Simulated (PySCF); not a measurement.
Gas-phase reaction: 3 HBr + 2 B ⇌ BBr3 + BH3

Energies from PySCF, thermal terms from the rigid-rotor harmonic-oscillator model, ideal gas at 1 bar. † marks an energy on the PBE0/def2-TZVP geometry and frequencies; other levels use their own. MP2 and CCSD(T) freeze the core. 6-31G* has spherical d functions here. Open shells (unrestricted): B (multiplicity 2, electronic degeneracy 6); the rest are closed-shell singlets. Spin-orbit splitting is ignored; it lowers the true energy and changes the entropy of B. B3LYP is the form with VWN-RPA correlation. Br: all electrons, no relativistic terms. MP2 isn't extrapolated to the basis-set limit; its ΔH°(298 K) is -1184.7 kJ in def2-SVP and -1185.7 kJ in def2-TZVPP. CCSD(T) isn't extrapolated to the basis-set limit; its ΔH°(298 K) is -1105.1 kJ in def2-SVP and -1104.3 kJ in def2-TZVPP. The harmonic model lacks anharmonicity and excited electronic states, which grow with temperature; levels with a mode under 35 cm⁻¹ are left out.

ΔH° and ΔS° at 298 K: B3LYP/def2-TZVP† -1132 kJ, -390 J/K; CCSD(T)/def2-TZVPP† -1104 kJ, -390 J/K; HF/6-31G* -1014 kJ, -392 J/K; M06-2X/def2-TZVP† -1177 kJ, -390 J/K; MP2/def2-TZVPP† -1186 kJ, -390 J/K; PBE/def2-SVP -1215 kJ, -389 J/K.

Q: With the heat capacities included, give log10 K (1 bar) at 500, 600, 1000, 1600, 2500 K from B3LYP/def2-TZVP†, CCSD(T)/def2-TZVPP†, HF/6-31G*, M06-2X/def2-TZVP†, MP2/def2-TZVPP†, PBE/def2-SVP.

A: 
| T (K) | B3LYP/def2-TZVP† | CCSD(T)/def2-TZVPP† | HF/6-31G* | M06-2X/def2-TZVP† | MP2/def2-TZVPP† | PBE/def2-SVP |
|---|---|---|---|---|---|---|
| 500 | 97.8 | 94.9 | 85.3 | 102.5 | 103.4 | 106.5 |
| 600 | 78.0 | 75.6 | 67.6 | 81.9 | 82.7 | 85.3 |
| 1000 | 38.4 | 37.0 | 32.1 | 40.8 | 41.2 | 42.9 |
| 1600 | 16.2 | 15.3 | 12.2 | 17.7 | 18.0 | 19.0 |
| 2500 | 3.0 | 2.4 | 0.3 | 3.9 | 4.1 | 4.8 |
